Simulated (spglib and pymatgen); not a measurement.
Space group C2/m (No. 12); a = 13.9288 Å, b = 3.8125 Å, c = 10.3021 Å, α = 90.00°, β = 121.30°, γ = 90.00°

```csv
atom,site,symmetry,x,y,z
Nd,4i,m,0.3804,0.0000,0.5410
Nd,4i,m,0.1597,0.0000,0.7995
Hg,4i,m,0.1149,0.0000,0.1617
O,4i,m,0.2028,0.0000,0.0577
O,4i,m,0.0364,0.0000,0.2783
O,4i,m,0.4192,0.0000,0.3463
O,4i,m,0.2302,0.0000,0.6126
```

Task: Do the factor-group analysis of the Γ-point phonons.

Result: Point group 2/m, 14 atoms in the primitive cell, 42 modes. Γ = 14Ag + 7Bg + 7Au + 14Bu. Acoustic: Au + 2Bu. IR active: 6Au + 12Bu. Raman active: 14Ag + 7Bg. Silent: none. (Labels as in phonopy's character tables, standard setting.)

Coordinates from mp-11691 of the Materials Project (computed, not measured). Worked out with spglib and pymatgen to 0.01 Å.
